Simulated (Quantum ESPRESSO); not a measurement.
# Canted and collinear textures of Ni2H

Wanted: energies and final angles of several spin textures of Ni2H

Method: PBE; plane waves with GBRV 1.5 PBE potentials, no spin-orbit coupling, in Quantum ESPRESSO 7.5.

This is a report of a sequence of runs, with most program output left out.

## Step 1: Set-up

The structure is trigonal, space group P3m1 (No. 156). Conventional cell: a = 2.660 Å, b = 2.660 Å, c = 4.330 Å, α = 90.00°, β = 90.00°, γ = 120.00°. Nearest to Ni lie 3 H at 1.82 Å. Nearest to H lie 6 Ni at 1.82 Å. Farther neighbours are not listed.

The cell comes from the Crystallography Open Database.

## Step 2: Start 1: collinear parallel

The input, pw.in:

```
&CONTROL
  calculation = 'scf'
  prefix = 'pwscf'
  outdir = './tmp'
  pseudo_dir = './pseudo'
  disk_io = 'nowf'
/
&SYSTEM
  ibrav = 0
  celldm(1) = 8
  nat = 3
  ntyp = 2
  ecutwfc = 34
  ecutrho = 238
  nbnd = 52
  occupations = 'smearing'
  smearing = 'fd'
  degauss = 0.00734986
  noncolin = .true.
  starting_magnetization(1) = 0.0556
  angle1(1) = 0
  angle2(1) = 0
  starting_magnetization(2) = 0
/
&ELECTRONS
  conv_thr = 3d-08
  electron_maxstep = 150
  mixing_beta = 0.3
/
ATOMIC_SPECIES
Ni     58.6934 ni_pbe_v1.4.uspp.F.UPF
H       1.0080 h_pbe_v1.4.uspp.F.UPF
CELL_PARAMETERS alat
   0.6283341845827    0.0000000000000    0.0000000000000
  -0.3141670922796    0.5441533659086    0.0000000000000
   0.0000000000000    0.0000000000000    1.0228142649537
ATOMIC_POSITIONS crystal
Ni      0.6666666667    0.3333333333    0.8030000000
Ni      0.3333333333    0.6666666667    0.2540000000
H       0.0000000000    0.0000000000    0.0270000000
K_POINTS automatic
7 7 4 0 0 0
```

On the command line:

```bash
OMP_NUM_THREADS=1 mpirun -n 4 pw.x -nk 4 -in pw.in > pw.out
```

Wall time 14 s (4 MPI ranks of Arm Neoverse V1, shared host); peak memory 0.29 GiB; 57 s of CPU time.

Spin moment in the atom's sphere by atom:

| atom | x (μB) | y (μB) | z (μB) | size |
| --- | --- | --- | --- | --- |
| Ni1 | 0.000 | 0.000 | 0.391 | 0.391 |
| Ni2 | 0.000 | 0.000 | 0.401 | 0.401 |
| H3 | 0.000 | 0.000 | -0.008 | 0.008 |

This step gave:

| Quantity | Value |
| --- | --- |
| smearing term TS | 0.1302 eV |
| magnetization | 0, 0, 0.771 μB |
| absolute magnetization | 0.885 μB |
| final state | ferromagnetic |

## Step 3: Start 2: random 1

pw.in, as its differences from that of step 2:

```diff
@@ -11,3 +11,3 @@
   nat = 3
-  ntyp = 2
+  ntyp = 3
   ecutwfc = 34
@@ -20,5 +20,9 @@
   starting_magnetization(1) = 0.0556
-  angle1(1) = 0
-  angle2(1) = 0
-  starting_magnetization(2) = 0
+  angle1(1) = 74.104
+  angle2(1) = 123.211
+  starting_magnetization(2) = 0.0556
+  angle1(2) = 162.37
+  angle2(2) = 56.31
+  starting_magnetization(3) = 0
+  nosym = .true.
 /
@@ -30,3 +34,4 @@
 ATOMIC_SPECIES
-Ni     58.6934 ni_pbe_v1.4.uspp.F.UPF
+Ni1    58.6934 ni_pbe_v1.4.uspp.F.UPF
+Ni2    58.6934 ni_pbe_v1.4.uspp.F.UPF
 H       1.0080 h_pbe_v1.4.uspp.F.UPF
@@ -37,4 +42,4 @@
 ATOMIC_POSITIONS crystal
-Ni      0.6666666667    0.3333333333    0.8030000000
-Ni      0.3333333333    0.6666666667    0.2540000000
+Ni1     0.6666666667    0.3333333333    0.8030000000
+Ni2     0.3333333333    0.6666666667    0.2540000000
 H       0.0000000000    0.0000000000    0.0270000000
```

It took 72 s on 4 MPI ranks; peak memory 0.45 GiB.

Spin moment in the atom's sphere by atom:

| atom | x (μB) | y (μB) | z (μB) | size |
| --- | --- | --- | --- | --- |
| Ni1 | -0.105 | 0.313 | -0.206 | 0.389 |
| Ni2 | -0.107 | 0.321 | -0.211 | 0.399 |
| H3 | 0.002 | -0.006 | 0.004 | 0.008 |

This step gave:

```
smearing term TS       : 0.1304 eV
magnetization          : -0.207, 0.619, -0.407 μB
absolute magnetization : 0.879 μB
final state            : ferromagnetic
```

Valence density in the ac plane at fractional y = 0.000, with atoms of H within 0.2 Å of it. It is the smooth field of the valence electrons, not physical close to the nuclei.

Ten even steps from '0' (0.1 e/Å³) to '9' (1.6 e/Å³), each cell a mean:
```
54211111111235
22211222221122
11112344321111
11112355432111
00112456431100
00011344321000
00001122211000
00000111100000
00000000000000
00000000000000
00000000000000
00000000000000
00000011100000
00001122110000
00011234321000
00012355431100
00112456531110
11112344421111
22111223221112
43211112111224
85321111111247
96321111111248
```
Columns run along a (2.7 Å), rows up along c (4.3 Å). Atoms in or near the plane, at fractional coordinates: H at (0.00, 0.03).

## Step 4: Start 3: random 2

pw.in, as its differences from that of step 3:

```diff
@@ -20,7 +20,7 @@
   starting_magnetization(1) = 0.0556
-  angle1(1) = 74.104
-  angle2(1) = 123.211
-  starting_magnetization(2) = 0.0556
-  angle1(2) = 162.37
-  angle2(2) = 56.31
+  angle1(1) = 94.242
+  angle2(1) = 143.888
+  starting_magnetization(2) = 0.0555
+  angle1(2) = 135.328
+  angle2(2) = -114.815
   starting_magnetization(3) = 0
```

It took 66 s on 4 MPI ranks; peak memory 0.45 GiB.

Spin moment in the atom's sphere by atom:

| atom | x (μB) | y (μB) | z (μB) | size |
| --- | --- | --- | --- | --- |
| Ni1 | -0.315 | -0.018 | -0.228 | 0.389 |
| Ni2 | -0.324 | -0.018 | -0.234 | 0.399 |
| H3 | 0.006 | 0.000 | 0.004 | 0.008 |

Read from the output:

| Quantity | Value |
| --- | --- |
| smearing term TS | 0.1304 eV |
| magnetization | -0.623, -0.036, -0.45 μB |
| absolute magnetization | 0.879 μB |
| final state | ferromagnetic |

## Step 5: Start 4: two sublattices 90 degrees apart

pw.in, as its differences from that of step 4:

```diff
@@ -20,9 +20,8 @@
   starting_magnetization(1) = 0.0556
-  angle1(1) = 94.242
-  angle2(1) = 143.888
-  starting_magnetization(2) = 0.0555
-  angle1(2) = 135.328
-  angle2(2) = -114.815
+  angle1(1) = 90
+  angle2(1) = 0
+  starting_magnetization(2) = 0.0556
+  angle1(2) = 90
+  angle2(2) = 90
   starting_magnetization(3) = 0
-  nosym = .true.
 /
```

Elapsed: 67 s, on 4 MPI ranks; peak memory 0.45 GiB; 4.4 min of CPU time.

Spin moment in the atom's sphere by atom:

| atom | x (μB) | y (μB) | z (μB) | size |
| --- | --- | --- | --- | --- |
| Ni1 | 0.272 | 0.278 | 0.000 | 0.389 |
| Ni2 | 0.280 | 0.285 | 0.000 | 0.399 |
| H3 | -0.005 | -0.005 | 0.000 | 0.008 |

This step gave:

| Item | Value |
| --- | --- |
| smearing term TS | 0.1304 eV |
| magnetization | 0.538, 0.549, 0 μB |
| absolute magnetization | 0.879 μB |
| final state | ferromagnetic |

## Step 6: A faulty input

One input was spoiled on purpose, to see how the program answers.

The input, pw.in:

```
&CONTROL
  calculation = 'scf'
  prefix = 'pwscf'
  outdir = './tmp'
  pseudo_dir = './pseudo'
  disk_io = 'nowf'
/
&SYSTEM
  ibrav = 0
  nat = 3
  ntyp = 2
  ecutwfc = 34
  ecutrho = 238
  nbnd = 27
  occupations = 'smearing'
  smearing = 'fd'
  nspin = 2
  starting_magnetization(1) = 0.0556
  starting_magnetization(2) = 0
/
&ELECTRONS
  conv_thr = 3d-08
  electron_maxstep = 50
  mixing_beta = 0.3
/
ATOMIC_SPECIES
Ni     58.6934 ni_pbe_v1.4.uspp.F.UPF
H       1.0080 h_pbe_v1.4.uspp.F.UPF
CELL_PARAMETERS angstrom
   2.6600010505    0.0000000000    0.0000000000
  -1.3300005252    2.3036284838    0.0000000000
   0.0000000000    0.0000000000    4.3300000000
ATOMIC_POSITIONS crystal
Ni      0.6666666667    0.3333333333    0.8030000000
Ni      0.3333333333    0.6666666667    0.2540000000
H       0.0000000000    0.0000000000    0.0270000000
K_POINTS automatic
7 7 4 0 0 0
```

It took 0.5 s on 4 MPI ranks; peak memory 0.05 GiB.

The run ended with an error.

The program's message: “set_occupations (1): smearing requires a value for gaussian broadening (degauss)”

The fault put into the input: smearing without a width.

## Step 7: The textures together

Textures, by row:

| start | final state | energy over the lowest (meV a seeded atom) | smallest moment (μB) | largest moment (μB) | net moment (μB a cell) | angles to the first moment (degrees) |
| --- | --- | --- | --- | --- | --- | --- |
| collinear parallel | ferromagnetic | 0 | 0.3914 | 0.4006 | 0.7708 | 0 |
| random 1 | ferromagnetic | 0.1087 | 0.3894 | 0.3994 | 0.7689 | 0 |
| random 2 | ferromagnetic | 0.1086 | 0.3894 | 0.3994 | 0.7689 | 0 |
| two sublattices 90 degrees apart | ferromagnetic | 0.1086 | 0.3894 | 0.3994 | 0.7689 | 0 |

## Step 8: What came out

```json
{
  "lowest start": "collinear parallel",
  "its final state": "ferromagnetic",
  "its moments": "0.401 μB",
  "its net moment": "0.771 μB a cell"
}
```

No finished start ends non-collinear. The mesh is coarse, so differences of some ten meV can be noise where moments are itinerant. Without spin–orbit coupling only the angles between moments matter. The cell holds only so many moments, so longer spirals cannot form in it. This program evaluates a GGA otherwise when all starting moments share an axis than when they do not, so collinear and canted runs are not quite comparable. Energies are free energies at an electronic temperature of 1160 K, which lowers moments and differences where the moments are itinerant. The cutoff lies under the 40 Ry that these files are usually run at.

[Logs and program files are shortened in this print: banners, set-up blocks, solver, clock and traceback lines can be left out without a mark of their own.]

[Logs are printed without paths, hosts, clocks, repeated set-up lines and the standing remarks that a program may print on its own settings, such as how far it seeks lower states.]

[Hosts, paths, dates, database ids (printed as entryN), source tags and the programs' standing remarks are cut or masked in the printed files.]

[Where a cell is said to come from a database of computed structures, the database is the Materials Project.]
